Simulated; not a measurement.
Input (B3LYP-D3(BJ)/def2-TZVP):

Input for the program:
```yaml
crystal:
  periodic: [false, false, false]
  atoms:
    - {symbol: C, position_ang: [-0.77667214, 0.00619892, 0.09516960]}
    - {symbol: C, position_ang: [0.53418499, 0.03486748, -0.06109231]}
    - {symbol: Cl, position_ang: [1.51001995, -1.38121820, -0.06840496]}
    - {symbol: Cl, position_ang: [1.42152474, 1.49260144, -0.27761595]}
    - {symbol: H, position_ang: [-1.35298676, 0.91298392, 0.09444831]}
    - {symbol: H, position_ang: [-1.29722555, -0.92438718, 0.22737507]}
basis:
  gaussian:
    orbitals: def2-TZVP
hamiltonian:
  xc: b3lyp
  dispersion: d3bj
relax: {f_tol: 0.002, max_steps: 150}
```

End of the output:

```
integrals: 0.07 GiB planned
974 factors; their error is unknown
mean field: 0.61 GiB planned
mean field evaluation 64: about -27153.4918 eV, gradient 2.7e-3 eV
mean field -27153.49182955 eV, -997.8724194381 hartree, gradient 2.5e-5 eV, S^2 0.000000; 1 other end points of the search recorded, 0 dependent functions left out
the calculation of the forces begins
reference -27153.49206730 eV, -997.8724281754 hartree; 24, 24 occupied and 124, 124 virtual orbitals, 974 factors
Total energy: -27153.75962323 eV, -997.8822606742 hartree
Atom 0 at    -0.779866     0.006221     0.095704 Å, force    -0.001935    -0.000041     0.000173 eV/Å
Atom 1 at     0.532796     0.035079    -0.061309 Å, force     0.000650    -0.000001    -0.000028 eV/Å
Atom 2 at     1.510217    -1.394262    -0.067539 Å, force    -0.000618     0.000327     0.000038 eV/Å
Atom 3 at     1.421266     1.505440    -0.278249 Å, force    -0.000589    -0.000339     0.000084 eV/Å
Atom 4 at    -1.351256     0.922415     0.093192 Å, force     0.001247     0.000036    -0.000134 eV/Å
Atom 5 at    -1.294312    -0.933846     0.228080 Å, force     0.001245     0.000017    -0.000134 eV/Å
Dipole moment:    -0.263217    -0.005786     0.031482 e Å
```
